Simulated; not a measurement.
# Optical spectrum of Sb (honeycomb multilayer) with electron-hole interaction

Wanted: the optical gap of Sb (honeycomb multilayer), as against its quasiparticle gap.

Calculated with an electronic-structure code; G0W0 and the Bethe-Salpeter equation on PBE, plane waves, PAW.

## Step 1: Starting point

The cell holds 6 atoms: 6 Sb. Its edges and angles: a = 4.079 Å, b = 4.079 Å, c = 49.100 Å, α = 90.0°, β = 90.0°, γ = 120.0°. Regions: layer 1 (Sb-hc), 2 atoms (2 Sb); layer 2 (Sb-hc), 2 atoms (2 Sb); layer 3 (Sb-hc), 2 atoms (2 Sb). Vacuum lies along c.

The structure was relaxed with PBE-D3(BJ). The runs that relaxed it are not among those shown. Spin-orbit coupling is left out unless a step names it. The Coulomb interaction is cut off across the vacuum.

## Step 2: The shift of the conduction bands

Now the one-shot GW correction: screening in the RPA, then the self-energy of the levels asked for. This step takes PAW set soft_1 files.

This step: G0W0 on PBE, plane waves, PAW; PAW set soft_1.

input.yaml

```yaml
crystal:
  lattice:
    - [4.0788633379, 0.0, 0.0]
    - [-2.0394316689, 3.5323992692, 0.0]
    - [0.0, 0.0, 49.1]
  atoms:
    - { symbol: Sb, position: [0.3333333333, 0.6666666667, 0.4016049254] }
    - { symbol: Sb, position: [0.6666666667, 0.3333333333, 0.3681037913] }
    - { symbol: Sb, position: [0.6666666667, 0.3333333333, 0.5167586587] }
    - { symbol: Sb, position: [0.3333333333, 0.6666666667, 0.4832413413] }
    - { symbol: Sb, position: [0.3333333333, 0.6666666667, 0.6318962087] }
    - { symbol: Sb, position: [0.6666666667, 0.3333333333, 0.5983950746] }
  periodic: [true, true, false]
kpoints:
  mp_grid: { grid: [3, 3, 1] }
hamiltonian:
  xc: pbe
  pseudopotentials: { kind: paw, paw: { folder: soft_1 } }
scf:
  occupations: { method: fixed }
  convergence: { dr2_threshold: 1.0e-10 }
gw:
  n_empty_bands: 841
  ecut_chi: 65.0
  qp_bands: [v2, c2]
  qp_kpoints: band_edges
  screening: { model: contour_deformation }
```

Started as:

```
$ dft run input.yaml --threads 4 --pin off --max-ram 17510MiB --backend cpu --events-out ev --progress --plain --runs-dir out
```

Numbers of over 12 decimals in the logs are rounded to 6 here.

Log:

```text
Engine: dft, aarch64-unknown-linux-gnu
Pseudopotentials: kind: paw
Pseudopotential: Sb, paw, valence charge 15, recommended cutoff 420 eV (normal), soft_1/Sb.paw
Functional definition: PBE
  parameter kappa = 0.804
  parameter beta = 0.066725
  exchange = pbe_x(kappa = kappa, mu = beta*pi^2/3)
  correlation = pbe_c(beta = beta)
Crystal: 6 atoms, lattice volume = 707.441 Å³
Basis set: ecut = 420 eV, 13773 PW (Γ)
Bands: 54, of which v1, the nominal top of the filled ones, is band 45 counted from 1 (44 counted from 0)
Symmetry: 12 space group operations
Space group: P-3m1 (ITA 164), of the structure as read, at distance tolerance 8.9e-5 Å
k-points: 3 of 9
Non-local potential: Sb, projectors of the file, l = 0: 2, l = 1: 2, l = 2: 2, l = 3: 1
PAW form: soft (Blöchl's): semilocal exchange-correlation on the pseudo side does not see the compensation charge
PAW one-centre angular grid: Sb, 590 points (default); XC on 64 Gauss nodes
Initial density: superposition of atomic densities (neutral atoms: chi_scale 0, normalization atom)
Initial wavefunctions: pseudopotential atomic-orbital guess
Functional: x = pbe(κ = 0.804, μ = 0.219515), c = pbe(β = 0.066725)
iter 1 solved again at ethr=1.02e-3 eV; its pass at ethr=3.10e-3 eV (dr2=9.21e-1 eV) is discarded
SCF iter   1: F=—  HF=-38905.871138 eV  |F-HF|=—  |Δ(HF+E_count)|=         —  Δρ=1.07e-2  dr2=9.21e-1  ethr=1.02e-3  ⟨swp⟩=2.0  Hψ=792  notcnv=0  defer=20
preconditioner: auto → Resta (q_TF=auto, 1.935 Å⁻¹)  ε∞=2.1  [insulator: Δε(μ)=0.739 eV  Ē_g=7.294 eV  n_scr=96 (ndim 8)  ℏωp=7.6 eV  f_vac=0.650  ε∞_Penn≈2.1  vacuum switching on, ρ_ref=3.9e-3 e/Å³]
[...]
k-point 2: bands = [... 41 lower, -6.5062, -6.5062, -6.1407, -6.1407, -3.5721, -3.2358, -2.9020, -1.7098, ... 5 higher]
--- G₀W₀: contour deformation, 7 samples at zero and on the imaginary axis and 1 off it, 9 q-points, 841 empty bands' worth ---
  eigenvalues of the whole cell's RPA ε∞ on this k-mesh (on a slab, of 1 + 4πα/V) = 1.2885, 11.1881, 11.1881; static W/v taken at q = 0 is 0.160084
  bands read: the sum over 886 bands ends inside a degenerate multiplet in 1 slot, whose members it reads at an even weight; the widest, k=0: bands 886 to 887 (counted from 1) at 1/2 each
  gw.qp_kpoints: band_edges: 3 of 3 stored k-points solved, in 1 pass; an edge of the gap read off the rows below is read off those points alone
    ik  band        ε_KS         Σx   Σc(E_QP)       V_xc       Z   E_QP_lin       E_QP  E_QP is
     0    44     -4.5294   -15.3719     1.3067   -13.8614  0.7218    -4.7342    -4.7331  root
     0    45     -4.5113   -12.3005     0.4274   -11.9414  0.7319    -4.4432    -4.4430  root
     0    46     -3.1121    -9.0329    -3.7286   -12.8242  0.7352    -3.0493    -3.0495  root
     0    47     -2.7476    -8.8376    -4.0019   -13.1126  0.7230    -2.4724    -2.4745  root
     1    44     -5.5439   -13.8022     1.2925   -12.2768  0.7082    -5.7793    -5.7768  root
     1    45     -5.1053   -13.8013     0.9377   -12.7804  0.7189    -5.1887    -5.1885  root
     1    46     -3.7577    -7.3105    -3.2375   -10.4668  0.7401    -3.8388    -3.8390  root
     1    47     -3.3390    -7.3962    -3.4197   -10.8433  0.7283    -3.3115    -3.3116  root
     2    44     -6.1407   -14.2305     1.5007   -12.5479  0.7029    -6.3238    -6.3227  root
     2    45     -6.1407   -14.2305     1.5007   -12.5479  0.7029    -6.3238    -6.3227  root
     2    46     -3.5721    -6.5318    -3.2517    -9.7124  0.7353    -3.6430    -3.6432  root
     2    47     -3.2358    -6.7512    -3.3578   -10.1026  0.7213    -3.2421    -3.2421  root
[key lines of the parts left out:]
SCF converged after 12 iterations
Free energy (F): -38905.752658 eV
Fermi energy:    -4.511340 eV
```

Elapsed: 3.9 min, on 4 threads of Arm Neoverse V1, shared host; peak memory 6.6 GiB; 15 min of CPU time.

In the SCF lines HF is the Harris–Foulkes energy and dr2 the Hartree energy of the density residual, in eV; the loop may stop once dr2 is under the threshold and the program's other checks hold. Hψ counts applications of the Hamiltonian.

This step gave:

```yaml
bands_summed: 886
plane_waves_in_the_screening_matrix: 875
q_points_in_the_mesh: 9
g0w0_gap_on_the_mesh: 0.6040 eV
k_of_the_valence_top: 0, 0, 0
k_of_the_conduction_bottom: 0, 0.3333, 0
starting_gap_on_the_mesh: 0.7536 eV
z_at_the_valence_top: 0.7319
z_at_the_conduction_bottom: 0.7401
least_direct_g0w0_gap_on_the_computed_points: 1.349 eV
```

The gap on the mesh goes from 0.75 eV to 0.60 eV, a correction of −0.15 eV. Between the two edge states, bare exchange in place of the xc potential would open the gap by 3.52 eV, and correlation takes back 3.66 eV.

The least gap on the mesh changes by −0.150 eV and the levels at the start's least direct gap part by 0.002 eV; the latter is taken as a rigid shift (scissors) of the empty bands in the next step.

## Step 3: The Bethe-Salpeter equation

Light makes an electron and a hole together. The Bethe-Salpeter equation adds their screened attraction and their exchange, in a window of bands around the gap. The screening is rebuilt for this mesh, statically, with 406 empty bands and 100 eV, which need not match the G0W0 run that gave the shift.

This step: Bethe-Salpeter equation with static RPA screening on PBE, plane waves, PAW; PAW set soft_1.

input.yaml, the sections that differ from step 2:

```yaml
kpoints:
  mp_grid: { grid: [6, 6, 1] }
scf:
  occupations: { method: fixed }
gw:
  n_empty_bands: 406
  ecut_chi: 100
  qp_bands: [v1, c1]
  qp_kpoints: []
  bse:
    transition_bands: [v9, c6]
    qp_source: scissors
    spin: both
    broadening: 0.05
    e_max: 5
    de: 0.05
    n_excitons: 12
    scissors: 0.002
# crystal, hamiltonian: as in step 2
```

Log:

```text
[...]
Crystal: 6 atoms, lattice volume = 707.441 Å³
Basis set: ecut = 420 eV, 13773 PW (Γ)
Bands: 54, of which v1, the nominal top of the filled ones, is band 45 counted from 1 (44 counted from 0)
[... 1 set-up line left out ...]
[...]
k-points: 7 of 36
[...]
SCF iter   8: F=-38906.853251 eV  HF=-38906.853251 eV  |F-HF|=6.98e-8  |Δ(HF+E_count)|=   4.79e-7  Δρ=1.75e-6  dr2=2.88e-8  ethr=1.11e-10  ⟨swp⟩=18.9  Hψ=2186  notcnv=0
SCF 1 converged in 8 iterations: F = -38906.853251 eV  dr2 = 2.88e-8
[...]
NSCF: frozen V_eff on 7 k-points
G₀W₀ screening: q 1/7
[... further progress lines ...]
BSE kernel: spin channel 1/2
BSE solve: spin channel 1/2
BSE kernel: spin channel 2/2
BSE solve: spin channel 2/2
SCF converged after 8 iterations
Free energy (F): -38906.853251 eV
[...]
Internal energy: -38906.853251 eV  (E = F + TS)
E sigma→0 (E₀):  -38906.853251 eV
Fermi energy:    -4.606567 eV
[...]
--- Band table (eV; the first three rows and the last of 7) ---
  k-point 0: bands = [... 41 lower, -4.7491, -4.7168, -4.7168, -4.6615, -3.2774, -2.9194, -2.7075, -2.0567, ... 5 higher]
  k-point 1: bands = [... 41 lower, -5.3613, -5.3156, -5.2836, -4.6066, -3.1626, -2.9635, -2.7618, -1.6165 (-1.6165°), ... 5 higher]
  k-point 2: bands = [... 41 lower, -6.0636, -6.0317, -5.7063, -5.2710, -3.9218, -3.5077, -3.0646, -2.1113, ... 5 higher]
  k-point 6: bands = [... 41 lower, -6.6717, -6.6717, -6.3073, -6.3073, -3.7378, -3.4083, -3.0744, -1.8532, ... 5 higher]
  ° read free of the cell's end (the report's vacuum.weakly_bound_levels)
--- G₀W₀: static screening alone, 36 q-points, 406 empty bands' worth ---
[...]
no quasiparticle row is asked (gw.qp_kpoints: []): no self-energy is formed
--- BSE, the full Hamiltonian: transition bands 37..51 (1-based), QP source scissors Δ = 0.0020 eV, η = 0.0500 eV ---
  direct gap over the transition bands E_g = 1.3512 eV
  independent-particle ε₂ (isotropic): the first peak in photon energy that reaches 0.5 of the largest value on the photon grid stands at 2.2000 eV
  singlet: D = 1971 transitions (at most N_k N_v N_c = 36·9·7), matrices of 5.20 MB by symmetry, their asymmetry as assembled 7.17e-13
    solver: dense (1971 poles)
    ε₂ (isotropic): the first peak in photon energy that reaches 0.5 of the largest value on the photon grid stands at 1.8000 eV
    lowest excitons Ω (binding E_g − Ω): Ω1 = 1.0143 eV (0.3368 eV) Ω2 = 1.0143 eV (0.3368 eV) Ω3 = 1.0307 eV (0.3205 eV)
  triplet (exchange-off; dark — its exciton energies are the physical product): D = 1971 transitions (at most N_k N_v N_c = 36·9·7), matrices of 5.20 MB by symmetry, their asymmetry as assembled 7.18e-13
    solver: dense (1971 poles)
[...]
```

Elapsed: 6.1 min, on 4 threads; peak memory 4.4 GiB.

Numbers from this step:

| Quantity | Value |
| --- | --- |
| lowest singlet exciton | 1.014 eV |
| binding of the lowest state below the direct gap | 0.3368 eV |
| first strong exciton (over a fiftieth of the strongest listed) | 1.014 eV |
| direct gap of the transition levels | 1.351 eV |
| transitions in the window | 1971 |
| lowest triplet exciton | 0.9771 eV |
| triplet binding | 0.3741 eV |

The lowest singlet stands at 1.014 eV, 0.337 eV under the least direct gap on its mesh.

Singlet. Lines of the exciton spectrum (strongest = 100):

```csv
position (eV),lines merged,label,"weight, relative"
1.014,2,binding 0.337 eV,2.5
1.031,2,binding 0.321 eV,0.0
1.051,1,binding 0.300 eV,0.1
1.078,1,binding 0.273 eV,0.0
1.115,2,binding 0.236 eV,100
1.118,2,binding 0.233 eV,0.7
1.120,1,binding 0.231 eV,1.8
1.138,1,binding 0.213 eV,0.0
```

Labels count from the least direct gap. A state built on deeper or higher bands can be bound though it lies near or above that gap.

The ε₂ has structure finer than the step of the table below, so its rows give means over 0.2 eV, whole bins alone (the curve runs from 0 to 5 eV). Peaks (eV: height): BSE xx=yy 1.20: 15.0, 1.50: 13.1, 1.80: 33.8, 2.65: 13.2; BSE zz 2.95: 0.0989, 3.75: 0.175, 4.60: 0.178, 4.80: 0.108; no interaction, no local fields xx=yy 2.20: 24.8, 2.35: 15.1, 2.55: 17.1, 2.95: 15.3; no interaction, no local fields zz 3.00: 3.54, 3.95: 5.66, 4.55: 10.6, 4.90: 3.09.

Lorentzian half-width 0.05 eV; transition window only. Limits: finite bands, cutoff and mesh; coarse mesh for a sheet; no spin-orbit coupling; exciton not shown settled in the k mesh. ε₂ against photon energy; means over each step:

```csv
photon energy (eV),BSE xx=yy,BSE zz,"no interaction, no local fields xx=yy","no interaction, no local fields zz"
0.2,0.0501,3.0e-4,0.0213,0.00576
0.4,0.113,6.7e-4,0.0453,0.0126
0.6,0.217,0.00132,0.0760,0.0222
0.8,0.460,0.00312,0.121,0.0395
1.0,1.92,0.0201,0.203,0.0849
1.2,9.10,0.0556,0.423,0.402
1.4,5.50,0.0243,2.57,2.06
1.6,9.48,0.0158,4.08,0.594
1.8,22.5,0.00686,5.33,0.581
2.0,8.26,0.00665,6.27,0.215
2.2,6.91,0.0184,16.2,0.570
2.4,4.71,0.0473,11.8,0.689
2.6,9.66,0.0298,10.7,1.93
2.8,7.43,0.0592,6.48,1.08
3.0,2.99,0.0879,10.3,2.36
3.2,1.68,0.0374,9.79,2.67
3.4,1.99,0.0481,6.44,1.33
3.6,2.37,0.0518,2.52,2.03
3.8,1.55,0.111,2.87,3.86
4.0,1.24,0.0369,3.69,3.40
4.2,0.963,0.0450,1.38,1.46
4.4,1.32,0.0588,2.10,6.07
4.6,0.765,0.122,1.41,7.35
4.8,0.608,0.0869,1.60,2.16
```

Lorentzian half-width 0.05 eV; transition window only. The ε₁ by photon energy:

```csv
photon energy (eV),BSE xx=yy,BSE zz,"no interaction, no local fields xx=yy","no interaction, no local fields zz"
0.0,7.81,1.26,6.51,2.90
0.2,7.91,1.26,6.55,2.91
0.4,8.22,1.26,6.68,2.94
0.6,8.84,1.27,6.92,3.01
0.8,10.0,1.28,7.30,3.13
1.0,12.9,1.30,7.91,3.35
1.2,7.94,1.23,9.00,3.90
1.4,12.0,1.25,11.7,2.80
1.6,10.5,1.24,6.83,2.46
1.8,9.07,1.26,13.3,2.40
2.0,-2.23,1.27,12.2,2.97
2.2,0.732,1.30,8.21,3.28
2.4,0.0664,1.25,-0.668,3.74
2.6,4.22,1.29,-5.74,3.22
2.8,-4.18,1.28,0.242,3.24
3.0,-4.18,1.26,-5.87,3.55
3.2,-3.02,1.25,-0.706,2.08
3.4,-1.51,1.28,-6.12,2.04
3.6,-0.508,1.29,-3.39,4.58
3.8,-2.50,1.20,-3.16,2.89
4.0,-0.859,1.26,-2.58,-0.192
4.2,-1.35,1.28,-2.57,3.35
4.4,-1.20,1.28,-2.20,4.63
4.6,-1.45,1.26,-1.45,-3.50
4.8,-1.03,1.24,-1.67,-0.984
5.0,-0.834,1.27,-1.68,-0.747
```

## Step 4: Outcome

```
direct gap of the transition levels                            : 1.351 eV
lowest singlet exciton                                         : 1.014 eV (not shown settled in the k mesh)
binding of the lowest state below the direct gap               : 0.337 eV (not shown settled in the k mesh)
first strong exciton (over a fiftieth of the strongest listed) : 1.014 eV (not shown settled in the k mesh)
lowest triplet exciton                                         : 0.977 eV (not shown settled in the k mesh)
BSE settings                                                   : 6×6×1 mesh, bands v9 to c6, scissors 0.002 eV, screening to 100 eV, broadening 0.05 eV
known limits                                                   : not at the basis limit; coarse mesh for a sheet; no spin-orbit coupling
```

In words: The lowest singlet lies at 1.014 eV, 0.337 eV below the direct gap of 1.351 eV and is weakly allowed. The lowest triplet lies 37 meV below the lowest singlet; electron-hole exchange lifts the singlet. Averaged over the axes, the tallest peak within the window lies at 2.2 eV without the electron-hole terms and at 1.8 eV with them, not always the same feature; heights are per volume of the cell and fall as the vacuum grows. On so coarse a mesh in the plane the binding of a sheet's exciton may be far from its limit; no second mesh was run. A rigid shift treats all transitions alike. In the G0W0 table the openings from the upper filled bands to the empty bands at the same k run from −0.01 to +0.48 eV (median +0.16), where the shift is +0.002 eV, so peaks stand off by such differences. Screening is static and electronic alone, with no phonons, and the spectrum holds only transitions inside the band window. The mesh in the plane is coarse for a sheet; gap and any exciton binding can still move on denser ones. The many-body steps are scalar-relativistic: spin-orbit coupling is not in them.

[Paths, hosts, dates, memory and timing lines, banners, echoed tables and standing remarks are left out of the program output.]

[Logs are printed without paths, hosts, clocks, repeated set-up lines and the standing remarks that a program may print on its own settings, such as how far it seeks lower states.]

[Runs of the session that timed out or met a known fault of the program may be left out.]

[Cells called generated may have been cut or substituted from an entry of the Crystallography Open Database or the Materials Project.]

[Hosts, paths, dates, database ids (printed as entryN), source tags and the programs' standing remarks are cut or masked in the printed files.]
